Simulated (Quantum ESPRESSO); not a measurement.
```
CELL_PARAMETERS angstrom
      0.00000     5.87767     5.87767
      5.87767     0.00000     5.87767
      5.87767     5.87767     0.00000
ATOMIC_POSITIONS crystal
  Cs 0.75000 0.75000 0.75000
  Cs 0.25000 0.25000 0.25000
  Sc 0.00000 0.00000 0.00000
  Tl 0.50000 0.50000 0.50000
  Br 0.77305 0.22695 0.22695
  Br 0.22695 0.77305 0.77305
  Br 0.22695 0.77305 0.22695
  Br 0.77305 0.22695 0.77305
  Br 0.22695 0.22695 0.77305
  Br 0.77305 0.77305 0.22695
```
The geometry is a computed Materials Project entry, not a measured one. It is Cs2ScTlBr6 in Fm-3m; whether this form has been observed was not checked. Stability against distortions was not tested. The run has no spin polarisation.

A lattice sum over point charges, one formal value an element (Cs +1, Sc +3, Tl +1, Br -1), with no Sternheimer factor, costs far less than a self-consistent run. Taken along the main axis of each site's self-consistent tensor, it gives:

```tsv
site	V along that axis, point charges (a.u.)
Br (atoms 5, 6, 7, 8, 9, 10)	0.040
```

Q: How do the values of the PAW reconstruction of the field gradient on a scalar-relativistic PBE ground state (a modified build of Quantum ESPRESSO, JTH datasets) compare?

A: 
```csv
site,"Vzz, PAW (a.u.)",PAW over point charges
Br,1.504,38
```
  Cores are frozen. Against all-electron runs on small test molecules, this scheme's |Vzz| missed by −5 % on Br.
